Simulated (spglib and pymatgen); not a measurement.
## K₃Nb₂Cu₃Se₈ in C2/c

```cif
data_Cu12K12Nb8Se32
_chemical_formula_sum 'K12 Nb8 Cu12 Se32'
_space_group_name_H-M_alt 'C2/c'
_space_group_IT_number 15
_space_group_name_Hall '-C 2yc'
_cell_length_a 24.47788
_cell_length_b 5.71699
_cell_length_c 15.02279
_cell_angle_alpha 90.000
_cell_angle_beta 121.054
_cell_angle_gamma 90.000
loop_
_space_group_symop_operation_xyz
  'x, y, z'
  '-x, -y, -z'
  '-x, y, -z+1/2'
  'x, -y, z+1/2'
  'x+1/2, y+1/2, z'
  '-x+1/2, -y+1/2, -z'
  '-x+1/2, y+1/2, -z+1/2'
  'x+1/2, -y+1/2, z+1/2'
loop_
_atom_site_label
_atom_site_type_symbol
_atom_site_symmetry_multiplicity
_atom_site_Wyckoff_symbol
_atom_site_fract_x
_atom_site_fract_y
_atom_site_fract_z
_atom_site_occupancy
K1 K 8 f 0.19240 0.46110 0.09510 1
K2 K 4 a 0.00000 0.00000 0.00000 1
Nb1 Nb 8 f 0.37530 0.21900 0.22130 1
Cu1 Cu 4 e 0.00000 0.72420 0.25000 1
Cu2 Cu 8 f 0.12240 0.21930 0.27920 1
Se1 Se 8 f 0.40950 0.46180 0.12520 1
Se2 Se 8 f 0.03500 0.47630 0.15660 1
Se3 Se 8 f 0.15690 0.02720 0.68410 1
Se4 Se 8 f 0.28790 0.03150 0.60690 1
```

Problem. Do the factor-group analysis of the Γ-point phonons.

Solution. Point group 2/m, 32 atoms in the primitive cell, 96 modes. Γ = 22Ag + 23Bg + 25Au + 26Bu. Acoustic: Au + 2Bu. IR active: 24Au + 24Bu. Raman active: 22Ag + 23Bg. Silent: none. (Labels as in phonopy's character tables, standard setting.)

Problem. Can this crystal be polar, piezoelectric or chiral, and how many independent tensor components has it?

Solution. 
- Point group: 2/m
- Centre of inversion: yes
- Chiral (Sohncke) group: no
- Spontaneous polarisation: forbidden
- Dielectric tensor: 4 independent; non-zero ε11, ε22, ε33, ε13
- Piezoelectric tensor: all zero
- Elastic tensor: 13 independent; non-zero C11, C12, C13, C15, C22, C23, C25, C33, C35, C44, C46, C55, C66

(Cartesian frame: b along y, a along x; Voigt indices.)

Coordinates from mp-1202743 of the Materials Project (computed, not measured). Analysis: spglib and pymatgen, 0.01 Å.
